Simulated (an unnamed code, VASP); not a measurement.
# GaO (Ga2O2 monolayer): VASP beside the unnamed code, part 2 of 2

One calculation is typed for both programs; each brings its own data sets. How far apart do they land? Of the first pair: The structure shown is the start of the unnamed-code relaxation below; VASP solves that cell, so the two are compared at the walk's first step.

VASP 6.6.1 and the unnamed code.

So far: The starting structure; the unnamed code: relaxation, LDA; VASP: single point, LDA, start cell, pair 1.

## (3) VASP: single point, LDA, start cell, pair 1 (continued)

Level of this step: LDA; plane waves and PAW (O, Ga_d) (VASP).

Numbers of over 12 decimals in the logs are rounded to 6 here.

OUTCAR, selected parts (step 3):

```text
ion  position               nearest neighbor table
   1  0.333  0.667  0.448-   3 1.91   3 1.91   3 1.91
   2  0.333  0.667  0.552-   4 1.91   4 1.91   4 1.91
   3  0.000  0.000  0.469-   1 1.91   1 1.91   1 1.91   4 2.44
   4  0.000  0.000  0.531-   2 1.91   2 1.91   2 1.91   3 2.44

  LATTYP: Found a hexagonal cell.
 ALAT       =     2.9796000000
 C/A-ratio  =    13.1560722916

 Subroutine GETGRP returns: Found 12 space group operations
 (whereof 12 operations were pure point group operations)

The static configuration has the point symmetry D_3h.

 Found     19 irreducible k-points:

   k-points           NKPTS =     19   k-points in BZ     NKDIM =     19   number of bands    NBANDS=     25

   dimension x,y,z NGX =    24 NGY =   24 NGZ =  294
   dimension x,y,z NGXF=    48 NGYF=   48 NGZF=  588

   ENCUT  =  520.0 eV  38.22 Ry    6.18 a.u.   5.54  5.54 72.89*2*pi/ulx,y,z

   NELECT =      38.0000    total number of electrons

 k-points in reciprocal lattice and weights: Automatic mesh
   0.00000000  0.00000000  0.00000000       0.007
   0.08333333 -0.00000000  0.00000000       0.042
   0.16666667 -0.00000000  0.00000000       0.042
   0.25000000 -0.00000000  0.00000000       0.042
   0.33333333 -0.00000000  0.00000000       0.042
   0.41666667 -0.00000000  0.00000000       0.042
   0.50000000 -0.00000000  0.00000000       0.021
   0.08333333  0.08333333  0.00000000       0.042
   0.16666667  0.08333333  0.00000000       0.083
[...]
0.33333333  0.25000000  0.00000000       0.083
   0.33333333  0.33333333  0.00000000       0.014

 dipolmoment           0.000000      0.000000     -0.000000 electrons x Angstroem

 average (electrostatic) potential at core
       1 -81.4243       2 -81.4243       3 -75.9015       4 -75.9015

 E-fermi :  -5.0587

 k-point     1 :       0.0000    0.0000    0.0000
  band No.  band energies     occupation
    ...
     15      -7.5804      2.00000
     16      -7.5804      2.00000
     17      -7.5463      2.00000
     18      -7.5463      2.00000
     19      -6.6682      2.00000
     20      -3.9323      0.00000
     21      -0.8518      0.00000
     22       1.5888      0.00000
     23       1.7229      0.00000
     24       1.9087      0.00000
    ...

 k-point     2 :       0.0833   -0.0000    0.0000
  band No.  band energies     occupation
    ...
     15      -7.9822      2.00000
     16      -7.9387      2.00000
     17      -7.6622      2.00000
     18      -7.6218      2.00000
     19      -6.5581      2.00000
     20      -3.5601      0.00000
     21      -0.5161      0.00000
     22       1.7152      0.00000
     23       1.8774      0.00000
     24       2.0646      0.00000
    ...

 k-point     3 :       0.1667   -0.0000    0.0000
  band No.  band energies     occupation
    ...
     15      -8.8277      2.00000
     16      -8.6105      2.00000
     17      -7.8814      2.00000
     18      -7.8241      2.00000
     19      -6.3971      2.00000
     20      -2.7780      0.00000
     21       0.2104      0.00000
     22       2.0731      0.00000
     23       2.2749      0.00000
     24       2.3849      0.00000
    ...

  Total        0.3806907      0.3806906     -1.7594887      0.0000000     -0.0000000      0.0000000
  in kB        2.0237277      2.0237273     -9.3533315      0.0000000     -0.0000000      0.0000000
  external PRESSURE =      -1.7686255 kB  Pullay stress =       0.0000000 kB

  energy-cutoff  :      520.00
  volume of cell :      301.39
      direct lattice vectors                 reciprocal lattice vectors
     2.979600000  0.000000000  0.000000000     0.335615519  0.193767732  0.000000000
    -1.489800000  2.580409000  0.000000000     0.000000000  0.387535464  0.000000000
     0.000000000  0.000000000 39.199833000     0.000000000  0.000000000  0.025510313

 POSITION                                       TOTAL-FORCE (eV/Angst)
 -----------------------------------------------------------------------------------
      0.00000      1.72027     17.55000        -0.000000     -0.000000      1.006733
      0.00000      1.72027     21.64983        -0.000000      0.000000     -1.006733
      0.00000      0.00000     18.37992         0.000000     -0.000000     -0.990868
      0.00000      0.00000     20.81992         0.000000     -0.000000      0.990868
 -----------------------------------------------------------------------------------
    total drift:                                0.000000     -0.000837      0.000000

  FREE ENERGIE OF THE ION-ELECTRON SYSTEM (eV)
  ---------------------------------------------------
  free  energy   TOTEN  =       -24.3789014561 eV

  energy  without entropy=      -24.3789014560  energy(sigma->0) =      -24.37890146

 vacuum level on the upper side and lower side of the slab         1.878         1.878

 total charge
# of ion       s       p       d       tot
------------------------------------------
    1        1.560   3.429   0.000   4.989
    2        1.560   3.429   0.000   4.989
    3        0.831   0.835  10.142  11.808
    4        0.831   0.835  10.142  11.808
--------------------------------------------------
tot          4.782   8.527  20.285  33.593

[... 3 further parts left out ...]
```

## (4) Comparison

Known differences besides the potentials themselves: the unnamed code cuts the interaction across the vacuum, VASP repeats the sheet with a dipole correction (LDIPOL); the cutoff is 420 eV in the unnamed code and 520 eV in VASP; VASP's log shows a relativistic correction to its local exchange, the unnamed code's none. Total energies have different zeros and are not compared.

Forces (eV/Å; atoms numbered as in POSCAR):

```csv
atom,"unnamed code x, y, z","VASP x, y, z"
O1,"0.000, 0.000, 1.094","0.000, 0.000, 1.007"
O2,"0.000, 0.000, -1.094","0.000, 0.000, -1.007"
Ga3,"0.000, 0.000, -1.056","0.000, 0.000, -0.991"
Ga4,"0.000, 0.000, 1.056","0.000, 0.000, 0.991"
```

The forces differ by 44 meV/Å r.m.s., which is 7.7 % of the r.m.s. force of 0.577 eV/Å (both taken over all components). Where the cell holds vacuum, a pressure given here is an average over it and none of the material.

## (5) the unnamed code: relaxation, LDA

This run makes the geometry at which the two programs are then compared.

The structure compared here is the end of the unnamed-code relaxation.

This is the run of step 2 again, met here at its other cell.

## (6) VASP: single point, LDA, relaxed cell, pair 2

The same cell, functional (in two slightly different forms), mesh and smearing now go to VASP, with its own data sets.

INCAR reads:

```
SYSTEM = GaO
PREC = Accurate
ENCUT = 520
EDIFF = 1E-06
NELM = 120
ISMEAR = -1
SIGMA = 0.05
LREAL = .FALSE.
ALGO = Normal
GGA = PW92
NBANDS = 25
LORBIT = 11
LWAVE = .FALSE.
LCHARG = .FALSE.
ISIF = 2
LDIPOL = .TRUE.
IDIPOL = 3
DIPOL = 0.5 0.5 0.5
LVHAR = .TRUE.
LASPH = .TRUE.
GGA_COMPAT = .FALSE.
EFERMI = MIDGAP
NELMDL = -8
```

POSCAR reads:

```
GaO
1.0
    3.0242819589      0.0000000000      0.0000000000
   -1.5121409794      2.6191050046      0.0000000000
    0.0000000000      0.0000000000     39.1998328572
O Ga
2 2
Direct
    0.3333333333      0.6666666667      0.4504202374
    0.3333333333      0.6666666667      0.5495797626
    1.0000000000      0.0000000000      0.4688236818
    1.0000000000      0.0000000000      0.5311763182
```

KPOINTS reads:

```
Automatic mesh
0
Gamma
12 12 1
0 0 0
```

Potentials, in the order of the species: O and Ga_d (LDA family, release 64).

The run is started by

```sh
> mpirun -np 1 vasp_std
```

The log of the run:

```text
[banner, memory and clock lines left out]
running    1 mpi-ranks, on    1 nodes
[...]
[... a notice as in an earlier step ...]

 LDA part: xc-table for (Slater(with rela. corr.)+PW92), standard interpolation
 POSCAR, INCAR and KPOINTS ok, starting setup
[...]
entering main loop
       N       E                     dE             d eps       ncg     rms          rms(c)
DAV:   1     0.305561004112E+03    0.30556E+03   -0.17501E+04  1118   0.138E+03
DAV:   2     0.269324351319E+02   -0.27863E+03   -0.26814E+03  1306   0.319E+02
DAV:   3    -0.251342495059E+02   -0.52067E+02   -0.51584E+02  1181   0.140E+02
DAV:   4    -0.276696927133E+02   -0.25354E+01   -0.25295E+01  1434   0.360E+01
[...]
DAV:  24    -0.244907849301E+02   -0.37375E-05   -0.11357E-07   821   0.164E-03    0.103E-04
DAV:  25    -0.244907863257E+02   -0.13956E-05   -0.31329E-08   849   0.136E-03    0.107E-04
DAV:  26    -0.244907866970E+02   -0.37130E-06   -0.10002E-08   814   0.153E-03
   1 F= -.24490787E+02 E0= -.24490787E+02  d E =-.134136E-08
```

Parts of OUTCAR (step 6):

```text
  Total        0.4681604      0.4681604      0.1196649      0.0000000     -0.0000000      0.0000000
  in kB        2.4157161      2.4157161      0.6174728      0.0000000     -0.0000000      0.0000000
  external PRESSURE =       1.8163016 kB  Pullay stress =       0.0000000 kB

 POSITION                                       TOTAL-FORCE (eV/Angst)
 -----------------------------------------------------------------------------------
     -0.00000      1.74607     17.65640         0.000000      0.000000     -0.086271
     -0.00000      1.74607     21.54343         0.000000     -0.000000      0.086271
      0.00000      0.00000     18.37781        -0.000000     -0.000000      0.067293
      0.00000      0.00000     20.82202        -0.000000     -0.000000     -0.067293
 -----------------------------------------------------------------------------------
    total drift:                               -0.000000      0.000000     -0.000000

  FREE ENERGIE OF THE ION-ELECTRON SYSTEM (eV)
  ---------------------------------------------------
  free  energy   TOTEN  =       -24.4907866970 eV

  energy  without entropy=      -24.4907866956  energy(sigma->0) =      -24.49078670

[... 1 part as in an earlier step ...]

[... 2 further parts left out ...]
[key lines of the parts left out:]
E-fermi :  -4.4672
```

## (7) Comparison

Both answers:

```csv
quantity,unnamed code,VASP,difference
gap on the k mesh (eV),1.852,1.849,+0.002
```

Forces (eV/Å; atoms numbered as in POSCAR):

```csv
atom,"unnamed code x, y, z","VASP x, y, z"
O1,"0.000, 0.000, 0.000","0.000, 0.000, -0.086"
O2,"0.000, 0.000, 0.000","0.000, 0.000, 0.086"
Ga3,"0.000, 0.000, -0.001","0.000, 0.000, 0.067"
Ga4,"0.000, 0.000, 0.001","0.000, 0.000, -0.067"
```

The forces differ by 45 meV/Å r.m.s., where the r.m.s. force is 0.000 eV/Å in the unnamed code and 0.045 eV/Å in VASP: the atoms lie near their places of rest in the unnamed code, so a percentage would say little (all taken over all components). A gap on the mesh is an upper bound, since the band edges may lie between its points. Where the cell holds vacuum, a pressure given here is an average over it and none of the material.

## (8) Summary of results

* r.m.s. force difference (single point, LDA, start cell, pair 1): 7.7 % of the r.m.s. force
* r.m.s. force difference (single point, LDA, relaxed cell, pair 2): 45 meV/Å

**Reading.** The r.m.s. force difference is 45 meV/Å (single point, LDA, relaxed cell, pair 2), beyond the 12 meV/Å picked in this series as the mark of a large difference. What causes the difference of the single point, LDA, start cell, pair 1 pair stays open here. What causes the difference of the single point, LDA, relaxed cell, pair 2 pair stays open here. Such differences can come from data sets, numerical settings and the points named under the comparisons, not from the functional's error against experiment.

[Lines on the potential files, build, host, timing and source positions are cut from VASP's logs without a mark.]

[Logs are printed without paths, hosts, clocks, repeated set-up lines and the standing remarks that a program may print on its own settings, such as how far it seeks lower states.]

[Hosts, paths, dates, database ids (printed as entryN), source tags and the programs' standing remarks are cut or masked in the printed files.]

[VASP runs that did not converge can be left out without a line of their own.]
